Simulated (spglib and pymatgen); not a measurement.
K(IrO$_{2}$)$_{4}$: a form to analyse

The cell below is in an arbitrary setting: basis, origin, orientation and order of atoms are not standard.

```cif
data_Ir4KO8
_chemical_formula_sum 'Ir4 K1 O8'
_space_group_name_H-M_alt 'P 1'
_space_group_IT_number 1
_cell_length_a 7.29660
_cell_length_b 7.29660
_cell_length_c 22.18016
_cell_angle_alpha 157.049
_cell_angle_beta 157.049
_cell_angle_gamma 25.404
loop_
_space_group_symop_operation_xyz
  'x, y, z'
loop_
_atom_site_label
_atom_site_type_symbol
_atom_site_fract_x
_atom_site_fract_y
_atom_site_fract_z
_atom_site_occupancy
Ir1 Ir 0.07303 0.84258 0.50712 1
Ir2 Ir 0.17050 0.94005 0.79799 1
Ir3 Ir 0.02353 0.79308 0.13438 1
Ir4 Ir 0.92606 0.69561 0.84351 1
K1 K 0.04828 0.81783 0.32075 1
O1 O 0.32343 0.09298 0.38308 1
O2 O 0.30336 0.07291 0.72094 1
O3 O 0.52802 0.29757 0.96049 1
O4 O 0.77313 0.54268 0.25842 1
O5 O 0.78293 0.55248 0.59982 1
O6 O 0.31363 0.08318 0.04168 1
O7 O 0.56854 0.33809 0.68101 1
O8 O 0.79320 0.56275 0.92056 1
```

Problem. What is the symmetry of this crystal? Give space group, standard cell and sites.

Solution. Monoclinic, point group 2/m, Pearson symbol mS26; the primitive cell holds 13 atoms. Sites, in one of the equivalent choices of origin:

Space group C2/m (No. 12); a = 14.236 Å, b = 3.209 Å, c = 9.925 Å, α = γ = 90.00°, β = 132.46°

| atom | site | symmetry | x | y | z |
|---|---|---|---|---|---|
| K | 2a | 2/m | 0.0000 | 0.0000 | 0.0000 |
| Ir | 4i | m | 0.1616 | 0.0000 | 0.8136 |
| Ir | 4i | m | 0.3550 | 0.0000 | 0.5228 |
| O | 4i | m | 0.2128 | 0.0000 | 0.0623 |
| O | 4i | m | 0.1451 | 0.0000 | 0.5998 |
| O | 4i | m | 0.4556 | 0.0000 | 0.2791 |
| O | 4i | m | 0.1600 | 0.0000 | 0.3603 |

Coordinates from mp-30546 of the Materials Project (computed, not measured). By spglib and pymatgen, symprec 0.01 Å.
